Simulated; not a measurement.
The density of states at the Fermi level in a series of structures.

Cell A: a slab of AlV2C (P6₃/mmc) cut along (0001), 13 atoms, hexagonal cell of 2.91 Å (7.3 Å²), symmetry P-3m1 within 0.02 Å, 19.7 Å thick under 16 Å of vacuum, in-plane vectors held at the crystal's; planes from bottom to top: Al | V | C | V | Al | V | C | V | Al | V | C | V | Al; all atoms within 0.5 Å of the crystal's sites, in a cell too small to show a reconstruction; the host is a cell whose start was taken from, or built on, an entry of a structure database, and that this text hasn't matched to a measured one; spin state with PBE: no moments, k-point mesh 14×14×1.
```xyz
13
Lattice="2.9063 0.0000 0.0000 -1.4532 2.5169 0.0000 0.0000 0.0000 35.7097" Properties=species:S:1:pos:R:3 pbc="T T T"
Al     0.0000     1.6780     8.0065
Al     1.4532     0.8390    14.5705
V      0.0000     1.6780    12.4058
V      1.4532     0.8390    10.1658
V      0.0000     1.6780    16.7362
C      0.0000     0.0000    11.2872
Al     0.0000     1.6780    21.1392
Al     1.4532     0.8390    27.7032
V      0.0000     1.6780    25.5439
V      1.4532     0.8390    23.3039
V      1.4532     0.8390    18.9735
C      0.0000     0.0000    17.8549
C      0.0000     0.0000    24.4225
```

Cell B: AlV2C (P6₃/mmc), 8 atoms in the cell, the relaxed perfect crystal repeated, atoms not moved again; this is a cell whose start was taken from, or built on, an entry of a structure database, and that this text hasn't matched to a measured one; spin state with PBE: no moments, k-point mesh 14×14×3 on the run's own vectors.

Plane-wave PAW calculations with the program, its PAW set soft_1, cutoff 420 eV, 500 eV for r2SCAN. The structures are at rest with PBE, within the held lattices; other levels are single points on them. Neutral cells; Fermi-Dirac smearing of at most 0.10 eV in the solids, energies taken to zero width. The lattices are those relaxed with PBE, so at other levels the solids can be strained, which adds to the spread. Larger cells are relaxed on a coarser mesh till forces fall under 0.03 eV/Å, which some starts already meet. No structure search was made; lower ones may exist. No correction for cell size. A dispersion term ran beside these levels; it doesn't touch the electrons. Both spins, broadened by a Gaussian of 0.2 eV on the run's mesh.

**Question.** What does PBE give for the density of states at the Fermi level of each cell (states/eV per atom)?

**Answer.** 
```csv
cell,PBE
A,0.63
B,0.58
```

With PBE the value of A exceeds that of B by 0.05 states/eV per atom.

**Question.** And at the other levels?

**Answer.** 
| cell | r2SCAN |
|---|---|
| A | 0.61 |
| B | 0.56 |

With r2SCAN the value of A exceeds that of B by 0.05 states/eV per atom.
